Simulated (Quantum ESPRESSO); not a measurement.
Worked example: self-consistent single point of the (110) slab of Na (cut from a parent of space group no. 229; 2 atoms in the cell) in Quantum ESPRESSO.

Level of theory: PBE, GBRV 1.5 ultrasoft (PBE) pseudopotentials (plane waves; Quantum ESPRESSO).

The change in words: vacuum of 10 angstrom (first run: 14 Å). Reference geometry:
```
Na
1.0
    3.70771     0.00000     0.00000
   -4.94362     3.49567     0.00000
    0.00000     0.00000    17.02728
Na
2
Direct
  0.00000   0.50000   0.41110
  0.00000   0.00000   0.58889
```

Reference input (self-consistent single point, DFT, PBE, plane waves, GBRV 1.5 ultrasoft (PBE) pseudopotentials): ecutwfc = 40 Ry; ecutrho = 200 Ry; occupations = smearing; smearing = fd; degauss = 0.0073499 Ry; potentials = {Na: na_pbe_v1.5.uspp.F.UPF}; K_POINTS = automatic 7 7 1 0 0 0; conv_thr = 1e-09 Ry; mixing_beta = 0.3. This run's input differs from it in these lines:

```diff
@@ -25,4 +25,4 @@
 ATOMIC_POSITIONS {crystal}
-Na    1.000000000    0.500000000    0.411105000
-Na    0.000000000    0.000000000    0.588895000
+Na    0.000000000    0.500000000    0.383810000
+Na    0.000000000    0.000000000    0.616190000
 K_POINTS {automatic}
@@ -32,3 +32,3 @@
   -4.943618875     3.495667178     0.000000000
-   0.000000000     0.000000000    17.027281000
+   0.000000000     0.000000000    13.027280000
```

Output (repeated stretches shortened):

```
     Self-consistent Calculation

     iteration #  1     ecut=    40.00 Ry     beta= 0.30

     Threshold (ethr) on eigenvalues was too large:
     Diagonalizing with lowered threshold

     negative rho (up, down):  3.487E-06 0.000E+00

     total energy              =    -190.66447920 Ry
     estimated scf accuracy    <       0.02594136 Ry

     iteration #  2     ecut=    40.00 Ry     beta= 0.30

     negative rho (up, down):  1.141E-06 0.000E+00

     total energy              =    -190.66732727 Ry
     estimated scf accuracy    <       0.00139726 Ry

     iteration #  3     ecut=    40.00 Ry     beta= 0.30
     c_bands:  1 eigenvalues not converged

     negative rho (up, down):  7.137E-07 0.000E+00

     total energy              =    -190.66753243 Ry
     estimated scf accuracy    <       0.00035419 Ry

   [... 5 blocks of this kind left out ...]

     iteration #  9     ecut=    40.00 Ry     beta= 0.30

     total energy              =    -190.66757404 Ry
     estimated scf accuracy    <          1.9E-09 Ry

     iteration # 10     ecut=    40.00 Ry     beta= 0.30
     End of self-consistent calculation

     the Fermi energy is    -0.8485 ev

!    total energy              =    -190.66757411 Ry
     estimated scf accuracy    <          6.8E-11 Ry
     smearing contrib. (-TS)   =      -0.00273447 Ry
     internal energy E=F+TS    =    -190.66483965 Ry

     convergence has been achieved in  10 iterations

     Forces acting on atoms (cartesian axes, Ry/au):

     atom    1 type  1   force =     0.00000000    0.00000000    0.00236800
     atom    2 type  1   force =     0.00000000    0.00000000   -0.00236800

     Total force =     0.003349     Total SCF correction =     0.000007

          total   stress  (Ry/bohr**3)                   (kbar)     P=       -2.75
  -0.00001854  -0.00001413   0.00000000           -2.73       -2.08        0.00
  -0.00001413  -0.00002853   0.00000000           -2.08       -4.20        0.00
   0.00000000   0.00000000  -0.00000904            0.00        0.00       -1.33

   JOB DONE.
```

The run converged in 10 iterations. Against the reference run the free energy goes up by 1.8 meV/atom and the largest force hardly changes (0.059 to 0.061 eV/Å). The full log also holds: “c_bands:  1 eigenvalues not converged”.

The starting cell has typed, rounded lattice constants, without a prior relaxation at this level. The slab is cut from that crystal, and its faces are unrelaxed. Its lattice was rescaled by up to half a per cent.

Cost on one core of a shared machine: roughly 50 s.
